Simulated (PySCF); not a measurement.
Gas-phase reaction: TiCl4 + 4 NH3 → Ti(NH2)4 + 2 Cl2 + 4 H

Method: PySCF energies plus ideal-gas RRHO corrections (1 bar). † marks an energy on the PBE0/def2-TZVP geometry and frequencies; other levels use their own. MP2 freezes the core. 6-31G* has spherical d functions here. Open shells (unrestricted): H (multiplicity 2); the rest are closed-shell singlets. B3LYP is the form with VWN-RPA correlation. Ti(NH2)4: computed as isolated molecules; such fragments, hydroxides, amides, oligomers or adducts are transient or little studied in the gas. MP2 isn't extrapolated to the basis-set limit; its ΔH°(298 K) is 1534.9 kJ in def2-SVP and 1546.1 kJ in def2-TZVPP. The harmonic model lacks anharmonicity and excited electronic states, which grow with temperature; levels with a mode under 35 cm⁻¹ are left out. Soft modes under 120 cm⁻¹ make the harmonic entropy rough for TiCl4.

```tsv
level	ΔE electronic, kJ	ΔH°(298 K), kJ	ΔS°(298 K), J/K	ΔG°(1200 K), kJ
B3LYP/def2-TZVP†	1631	1532	170	1266
BLYP/def2-TZVP†	1604	1505	170	1239
HF/6-31G*	1411	1303	162	1046
HF/def2-TZVP†	1457	1358	170	1092
M06-2X/def2-TZVP†	1588	1488	170	1223
MP2/def2-SVP†	1635	1535	170	1270
MP2/def2-TZVPP†	1646	1546	170	1281
PBE/def2-SVP	1577	1481	177	1205
LDA/def2-TZVP†	1644	1544	170	1279
ωB97M-V/def2-TZVP†	1610	1510	170	1245
ωB97X-V/def2-TZVP†	1606	1506	170	1241
```
ΔH° is lowest at HF/6-31G* and highest at MP2/def2-TZVPP†. No reference value is set beside these.
